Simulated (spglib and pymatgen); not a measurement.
The cell below is in an arbitrary setting: basis, origin, orientation and order of atoms are not standard.

```cif
data_Cu2S14Sn2Tb6
_chemical_formula_sum 'Cu2 S14 Sn2 Tb6'
_space_group_name_H-M_alt 'P 1'
_space_group_IT_number 1
_cell_length_a 11.61967
_cell_length_b 9.81898
_cell_length_c 11.61967
_cell_angle_alpha 32.325
_cell_angle_beta 49.987
_cell_angle_gamma 65.006
loop_
_space_group_symop_operation_xyz
  'x, y, z'
loop_
_atom_site_label
_atom_site_type_symbol
_atom_site_fract_x
_atom_site_fract_y
_atom_site_fract_z
_atom_site_occupancy
Cu1 Cu 0.82626 0.91703 0.75081 1
Cu2 Cu 0.82626 0.41703 0.25081 1
S1 S 0.30709 0.63466 0.11570 1
S2 S 0.97412 0.65217 0.12904 1
S3 S 0.15960 0.30467 0.69650 1
S4 S 0.08749 0.00431 0.51567 1
S5 S 0.71289 0.03880 0.89027 1
S6 S 0.56503 0.27757 0.53813 1
S7 S 0.26291 0.98879 0.15988 1
S8 S 0.49293 0.47133 0.86317 1
S9 S 0.38961 0.65383 0.53318 1
S10 S 0.74374 0.05214 0.17905 1
S11 S 0.34543 0.00796 0.57736 1
S12 S 0.67840 0.62971 0.92476 1
S13 S 0.90878 0.59048 0.51401 1
S14 S 0.93963 0.24308 0.16353 1
Sn1 Sn 0.15960 0.91896 0.08221 1
Sn2 Sn 0.49293 0.08562 0.24888 1
Tb1 Tb 0.97534 0.60799 0.70069 1
Tb2 Tb 0.46710 0.66899 0.20893 1
Tb3 Tb 0.03634 0.17723 0.63969 1
Tb4 Tb 0.18542 0.46715 0.99061 1
Tb5 Tb 0.61618 0.95891 0.55985 1
Tb6 Tb 0.67718 0.52815 0.49885 1
```

Question: What is the symmetry of this crystal? Give space group, standard cell and sites.

Answer: Hexagonal, point group 6, Pearson symbol hP24; the primitive cell holds 24 atoms. Sites, in one of the equivalent choices of origin:

Space group P6₃ (No. 173); a = b = 9.819 Å, c = 6.213 Å, α = β = 90.00°, γ = 120.00°

```csv
atom,site,symmetry,x,y,z
Tb,6c,1,0.3592,0.1491,0.2727
Cu,2a,3..,0.0000,0.0000,0.1738
Sn,2b,3..,0.3333,0.6667,0.3385
S,6c,1,0.5634,0.0825,0.0195
S,6c,1,0.1479,0.2612,0.1999
S,2b,3..,0.6667,0.3333,0.4528
```

Structure: Materials Project mp-554781, relaxed with DFT. (spglib and pymatgen; tolerance 0.01 Å.)
